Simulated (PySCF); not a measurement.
Gas-phase reaction: SnH₄ + 2 Br₂ → SnBr₄ + 4 H

Computed with PySCF (xtb for GFN2) and rigid-rotor harmonic-oscillator thermochemistry at 1 bar. † marks an energy on the PBE0/def2-TZVP geometry and frequencies; other levels use their own. MP2 and CCSD(T) freeze the core. Open shells (unrestricted): H (multiplicity 2); the rest are closed-shell singlets. GFN2 has no spin-polarisation term. B3LYP is the form with VWN-RPA correlation. Sn: scalar-relativistic def2 core potential, no spin-orbit coupling. Br: all electrons, no relativistic terms. MP2 isn't extrapolated to the basis-set limit. CCSD(T) isn't extrapolated to the basis-set limit.

```json
[
 {"level": "B3LYP/def2-TZVP†", "ΔH°(298 K), kJ": "___"},
 {"level": "BLYP/def2-TZVP†", "ΔH°(298 K), kJ": "378"},
 {"level": "CCSD(T)/def2-SVP†", "ΔH°(298 K), kJ": "281"},
 {"level": "GFN2-xTB", "ΔH°(298 K), kJ": "605"},
 {"level": "MP2/def2-SVP†", "ΔH°(298 K), kJ": "___"},
 {"level": "PBE/def2-SVP", "ΔH°(298 K), kJ": "___"},
 {"level": "PBE/def2-TZVP†", "ΔH°(298 K), kJ": "324"},
 {"level": "PBE0/def2-SVP†", "ΔH°(298 K), kJ": "___"},
 {"level": "LDA/def2-TZVP†", "ΔH°(298 K), kJ": "400"}
]
```

Q: What belongs in the gaps?

A: 
- B3LYP/def2-TZVP†, ΔH°(298 K), kJ: 368
- MP2/def2-SVP†, ΔH°(298 K), kJ: 188
- PBE/def2-SVP, ΔH°(298 K), kJ: 314
- PBE0/def2-SVP†, ΔH°(298 K), kJ: 294
